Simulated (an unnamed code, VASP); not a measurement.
## Zr2BPNO2 (Zr2NO2 MXene under honeycomb BP, AA') in two plane-wave programs

Aim: how closely do two programs agree when they are given the same cell, functional and k mesh? Of the first pair: The structure shown is the start of the unnamed-code relaxation below; VASP solves that cell, so the two are compared at the walk's first step.

Program: the unnamed code. Level of theory: plane waves, with VASP 6.6.1 beside it; PBE with D3(BJ). Results are calculated unless marked as measured.

## 1. Starting point

The cell holds 7 atoms: 2 O, 2 Zr, 1 N, 1 P and 1 B. Its edges and angles: a = 3.214 Å, b = 3.214 Å, c = 47.175 Å, α = 90.0°, β = 90.0°, γ = 120.0°. Vacuum lies along c.

## 2. The unnamed code: relaxation, PBE with D3(BJ)

The unnamed code runs on its default PAW (the set named soft_2) files.

The two programs are compared at the cell with which this relaxation starts, whose forces are those of its first step.

Contents of input.yaml:

```yaml
crystal:
  lattice:
    - [3.21375, 0.0, 0.0]
    - [-1.606875, 2.7831891414, 0.0]
    - [0.0, 0.0, 47.1746026401]
  atoms:
    - { symbol: O, position: [0.3333333333, 0.6666666667, 0.4144179051] }
    - { symbol: Zr, position: [0.6666666667, 0.3333333333, 0.4407617739], spin: 1.0 }
    - { symbol: "N", position: [0.0, 0.0, 0.4676732836] }
    - { symbol: Zr, position: [0.3333333333, 0.6666666667, 0.4945847933], spin: 1.0 }
    - { symbol: O, position: [0.6666666667, 0.3333333333, 0.5209286621] }
    - { symbol: P, position: [0.6666666667, 0.3333333333, 0.5855820949] }
    - { symbol: B, position: [0.0, 0.0, 0.5855820949] }
  periodic: [true, true, false]
magnetization:
  spin_polarized: true
kpoints:
  mp_grid: { grid: [12, 12, 1] }
hamiltonian:
  xc: pbe
  dispersion: d3bj
scf:
  occupations: { method: fermi_dirac, width: 0.05 }
  convergence: { dr2_threshold: 1.0e-09 }
relax:
  f_tol: 0.004
  max_steps: 90
  cell: {}
output:
  write_potential: true
  write_density: true
  volumetric_format: npy
```

On the command line:

```console
dft run input.yaml --threads 4 --pin off --max-ram 6144MiB --backend cpu --events-out ev --progress --plain --runs-dir out
```

Numbers of over 12 decimals in the logs are rounded to 6 here.

The log of the run:

```text
Warning: relax.cell: scf.convergence.dr2_threshold = 1e-9 eV is looser than the 2.14269582458e-10 eV advised for a relaxation that steers and ends on the stress (1e-10 eV for each atom of the cell: 7, times the square of relax.cell.stress_2d_tol = 0.05 N/m over 18.1 Å (the atoms' height at the walk's start and 5 Å past either face), 2.766e-2 GPa, over a crystal's default 0.05). What an SCF threshold leaves in a stress goes as its square root, and in the free energy as the threshold itself, and one threshold admits the most on a small cell: [figures from the program's tests cut] Set scf.convergence.dr2_threshold to 2.14269582458e-10 eV or tighter. [rest of the remark cut]
Engine: dft, x86_64-unknown-linux-gnu
Pseudopotentials: kind: paw
Pseudopotential: O, paw, valence charge 6, recommended cutoff 420 eV (normal), O.paw
Pseudopotential: Zr, paw, valence charge 12, recommended cutoff 420 eV (normal), Zr.paw
Pseudopotential: N, paw, valence charge 5, recommended cutoff 420 eV (normal), N.paw
Pseudopotential: P, paw, valence charge 5, recommended cutoff 420 eV (normal), P.paw
Pseudopotential: B, paw, valence charge 3, recommended cutoff 420 eV (normal), B.paw
Functional definition: PBE
  parameter kappa = 0.804
  parameter beta = 0.066725
  exchange = pbe_x(kappa = kappa, mu = beta*pi^2/3)
  correlation = pbe_c(beta = beta)
Crystal: 7 atoms, lattice volume = 421.952 Å³
Basis set: ecut = 420 eV, 8377 PW (Γ), exchange–correlation on 48×48×640 points (8 copies of the dense FFT grid, shifted against one another)
Bands: 33, of which v1, the nominal top of the filled ones, is band 25 counted from 1 (24 counted from 0)
Symmetry: 6 space group operations
Space group: P3m1 (ITA 156), of the structure as read, at distance tolerance 7.5e-5 Å
Magnetic group: BNS 156.49 (UNI 1279), of the structure as read, at distance tolerance 7.5e-5 Å
k-points: 19 of 144 (time reversal used)
Non-local potential: O, projectors of the file, l = 0: 2, l = 1: 2, l = 2: 1
Non-local potential: Zr, projectors of the file, l = 0: 3, l = 1: 2, l = 2: 2, l = 3: 2
Non-local potential: N, projectors of the file, l = 0: 2, l = 1: 2, l = 2: 1
Non-local potential: P, projectors of the file, l = 0: 2, l = 1: 2, l = 2: 2
Non-local potential: B, projectors of the file, l = 0: 2, l = 1: 2, l = 2: 1
PAW form: soft (Blöchl's): semilocal exchange-correlation on the pseudo side does not see the compensation charge
PAW one-centre angular grid: O, 110 points (default); XC on 64 Gauss nodes
PAW one-centre angular grid: Zr, 590 points (default); XC on 64 Gauss nodes
PAW one-centre angular grid: N, 110 points (default); XC on 64 Gauss nodes
PAW one-centre angular grid: P, 110 points (default); XC on 64 Gauss nodes
PAW one-centre angular grid: B, 110 points (default); XC on 64 Gauss nodes
Starting moments: Σ|m| = 2 μB on 2 of 7 sites
Initial wavefunctions: pseudopotential atomic-orbital guess
Functional: x = pbe(κ = 0.804, μ = 0.219515), c = pbe(β = 0.066725)
SCF iter   1: F=—  HF=-10812.229224 eV  |F-HF|=—  |Δ(HF+E_count)|=         —  Δρ=3.48e-2 (↑3.48e-2 ↓3.40e-2)  dr2=3.03e1  dr2_m=1.85e-1  M=0.480 μB ∫|m|=0.647 μB  β_m=0.30  ethr=3.10e-3  ⟨swp⟩=13.9  Hψ=9751  notcnv=0
Mixer restart at iter 1: flushing history
preconditioner: auto → LDOS  [metal: Δε(μ)=0.038 eV  Ē_g=11.304 eV  σ=0.050 eV  W_gap=0.19  n_scr=28 (ndim 8)  ℏωp=10.4 eV  f_vac=0.744  D(μ)=2.26/eV (n_scr^D=14)]
spin=Collinear: LDOS preconditioning applied to the charge; magnetization (m = ρ↑ − ρ↓) channel mixes plain (no charge-response kernel on spin).
SCF iter   2: F=—  HF=-10807.304091 eV  |F-HF|=—  |Δ(HF+E_count)|=    4.93e0  Δρ=1.47e-2 (↑1.47e-2 ↓1.38e-2)  dr2=5.64e0  dr2_m=1.02e-1  M=0.365 μB ∫|m|=0.563 μB  β_m=0.39  ethr=3.10e-3  ⟨swp⟩=4.8  Hψ=3657  notcnv=0  defer=98
SCF iter   3: F=—  HF=-10806.454374 eV  |F-HF|=—  |Δ(HF+E_count)|=   8.50e-1  Δρ=5.91e-3 (↑5.91e-3 ↓5.80e-3)  dr2=4.27e-1  dr2_m=2.78e-2  M=0.309 μB ∫|m|=0.447 μB  β_m=0.53  ethr=3.10e-3  ⟨swp⟩=3.8  Hψ=3115  notcnv=0  defer=84
SCF iter   4: F=—  HF=-10806.515322 eV  |F-HF|=—  |Δ(HF+E_count)|=   6.09e-2  Δρ=2.03e-3 (↑2.03e-3 ↓1.55e-3)  dr2=4.63e-2  dr2_m=5.84e-3  M=0.186 μB ∫|m|=0.261 μB  β_m=0.60  ethr=8.72e-4  ⟨swp⟩=3.0  Hψ=2430  notcnv=0  defer=85
[...]
spin=Collinear: LDOS preconditioning applied to the charge; magnetization (m = ρ↑ − ρ↓) channel mixes plain (no charge-response kernel on spin).
SCF iter   2: F=—  HF=-10807.451244 eV  |F-HF|=—  |Δ(HF+E_count)|=   9.82e-7  Δρ=1.32e-6 (↑1.32e-6 ↓1.32e-6)  dr2=2.09e-9  dr2_m=6.81e-14  M=0.000 μB ∫|m|=0.000 μB  β_m=0.53  ethr=1.25e-11  ⟨swp⟩=6.1  Hψ=5222  notcnv=0
SCF iter   3: F=—  HF=-10807.451260 eV  |F-HF|=—  |Δ(HF+E_count)|=   1.65e-5  Δρ=6.14e-7 (↑6.14e-7 ↓6.14e-7)  dr2=3.25e-10  dr2_m=2.81e-14  M=0.000 μB ∫|m|=0.000 μB  β_m=0.54  ethr=4.26e-12  ⟨swp⟩=3.8  Hψ=2292  notcnv=0
SCF iter   4: F=-10807.451270 eV  HF=-10807.451269 eV  |F-HF|=5.71e-7  |Δ(HF+E_count)|=   8.60e-6  Δρ=8.76e-8 (↑8.76e-8 ↓8.72e-8)  dr2=5.11e-11  dr2_m=7.10e-15  M=0.000 μB ∫|m|=0.000 μB  ethr=1.00e-12  ⟨swp⟩=16.0  Hψ=11109  notcnv=0
the starting moments were not kept: the SCF closed with an absolute magnetisation of 3.6e-7 μB, where they sum to 2 μB in size (2 sites). That is at most 0.1 of that sum. Measured as dr2_m measures the in/out step, that magnetisation stands 1.0e-14 eV from none, at or under the dr2_threshold of 1.0e-9 eV: it is no larger than a step whose dr2_m would equal this threshold.
SCF 12 converged in 4 iterations: F = -10807.451270 eV  dr2 = 5.11e-11
relax step  12: F+E_penalty+E_count = -10807.45126951 eV  Δ(F+E_penalty+E_count) = -5.509e-5 eV  max|allowed force component| = 2.201e-4 eV/Å  Δτ_max = 0.0000 Å  P = +0.001 N/m  Ω = 425.700 Å³  fix = [c, alpha, beta]  reactions: c +0.000 N/m  stress off target by 1.09e-3 N/m on what of the cell is left free  SCF on the basis re-selected at this cell (its energy is not comparable with the rows above)  (4 SCF iters)
basis re-selected at this cell: Δ(F+E_penalty+E_count) = -5.509e-5 eV, ΔP = +0.000 N/m vs the last step (what re-selecting the basis moved, of the pressure what is left beyond the Pulay correction that the steps carried, after the strain that the cell walked since its last selection, with what the two solves' SCF thresholds leave and, on support functions, any second-order correction that the steps lacked; it is no m [...]
WARN: The output density's exchange-correlation potential varies sharply where the density is thin. Do not read a vacuum level from v_tot or v_xc, or from such a field of the output density. On a cell that repeats whose density bears no net charge and no dipole along the vacuum's axis use v_es (v_loc + v_h of the components); under efield.dipole_correction with no amplitude use v_es + v_field, which holds any externa [...]
SCF converged after 4 iterations
Magnetization: 0.0000 μB (24.5000 up, 24.5000 down)
Absolute magnetization: 0.0000 μB (∫|ρ↑−ρ↓|, with the PAW one-centre terms)
Spin contamination: 0.0000 ħ² per cell (⟨S²⟩ above its minimum at these occupations)
Per-site moments (μB) at R_I (Å): [(1.464310838755593e-8, 0.870001), (4.959303872771979e-8, 0.870001), (-2.00731171575492e-8, 0.949916), (4.92054778220085e-8, 0.869553), (2.4442400010109662e-8, 0.869553), (-1.713865122347991e-9, 0.768769), (1.5904237606615652e-9, 0.768769)]
Free energy (F): -10807.451270 eV
Harris-Foulkes:  -10807.451269 eV  (|F-HF|=5.71e-7)
Internal energy: -10807.431166 eV  (E = F + TS)
E sigma→0 (E₀):  -10807.441218 eV
Entropy (-TS):   -0.020104 eV (-2.872 meV/atom)
Fermi energy:    -4.831966 eV
--- Per-component energies (eV) ---
  E_band       = -1022.768943
  E_kinetic    = 1272.413096
  E_local      = -215267.831637  (includes V_loc(G=0)·N_el)
  E_nonlocal   = 340.885899
  E_hartree    = 106820.211887
  E_xc         = -628.386940
  E_vxc        = -750.249947  (∫ρ·V_xc dr)
  E_paw        = -6997.209042  (= ΣΔE_a)
  E_vpaw       = -258.416612  (= ΣTr[D̂ρ^β])
  E_aug_tail   = 0.005060  (compensation charges beyond the density's cutoff)
  E_ewald      = 103654.039164
  E_disp       = -1.558654  (pairwise vdW)
  E_smearing   = -0.020104  (= −TS)
  E_closure    = 0.000000  (closes the sum)
  Σ components = -10807.451270   (vs F -10807.451270, Δ=0.00e0)
--- Forces (eV/Å), atoms counted from 1 ---
  atom   1  O     -0.00000000    -0.00000000    -0.00002900
  atom   2  Zr     0.00000000    -0.00000000     0.00003949
  atom   3  N      0.00000000    -0.00000000    -0.00007430
  atom   4  Zr    -0.00000000     0.00000000    -0.00014839
  atom   5  O      0.00000000     0.00000000     0.00018545
  atom   6  P      0.00000000    -0.00000000    -0.00018994
  atom   7  B      0.00000000    -0.00000000     0.00022063
  max |Σ_I F_I| component: 3.95e-6 eV/Å
--- 2D stress c σ (N/m, compression-positive) ---
        0.001093       0.000000      -0.000000
       -0.000000       0.001093       0.000000
       -0.000000       0.000000       0.000000
  P = ½ c Tr σ = 0.0011 N/m
--- Band table (eV; the first three rows and the last of 38) ---
  k-point 0 ↑: bands = [... 21 lower, -7.9162, -6.8032, -6.8032, -4.3443, -4.3443, -4.0425, -2.7477, -2.7477, ... 4 higher]
  k-point 1 ↑: bands = [... 21 lower, -8.0689, -7.3394, -7.0045, -4.4346, -4.1236, -4.0177, -2.7047, -2.6018, ... 4 higher]
  k-point 2 ↑: bands = [... 21 lower, -8.3787, -8.0425, -7.4700, -4.8256, -3.6920, -3.6384, -2.4910, -2.3991, ... 4 higher]
  k-point 18 ↓: bands = [... 21 lower, -9.0109, -8.9872, -5.0959, -4.2476, -3.9263, -3.3128, -3.2855, -2.2592, ... 4 higher]
  the weakly bound empty levels are not read free of the cell's end (no_gap_told)
--- Relaxed structure (10 steps of the walk, 10 accepted, 2 SCFs on fresh bases) ---
  F+E_penalty+E_count = -10807.45126951 eV   max|allowed force component| = 2.201e-4 eV/Å   (the final SCF, on the basis selected at the relaxed cell)
  cell:  # Å, volume = 425.7001 Å³
    - [3.227992, 0, 0]
    - [-1.613996, 2.795523, 0]
    - [0, 0, 47.1746026401]
  atoms:
    - { symbol: O, position: [0.333333, 0.666667, 0.417466] }
    - { symbol: Zr, position: [0.666667, 0.333333, 0.438397] }
    - { symbol: N, position: [1.3605937078788612e-17, 7.401486830888229e-17, 0.467077] }
    - { symbol: Zr, position: [0.333333, 0.666667, 0.495751] }
    - { symbol: O, position: [0.666667, 0.333333, 0.516632] }
    - { symbol: P, position: [0.666667, 0.333333, 0.587112] }
    - { symbol: B, position: [1.7572975118439498e-17, 7.401486830888231e-17, 0.587094] }
```

Elapsed: 2.3 min, on 4 threads of Intel Xeon Platinum 8488C (Sapphire Rapids), shared host; peak memory 1.1 GiB.

(Continued in part 2 of 2.)

[Lines on the potential files, build, host, timing and source positions are cut from VASP's logs without a mark.]

[Logs are printed without paths, hosts, clocks, repeated set-up lines and the standing remarks that a program may print on its own settings, such as how far it seeks lower states.]

[Hosts, paths, dates, database ids (printed as entryN), source tags and the programs' standing remarks are cut or masked in the printed files.]

[VASP runs that did not converge can be left out without a line of their own.]
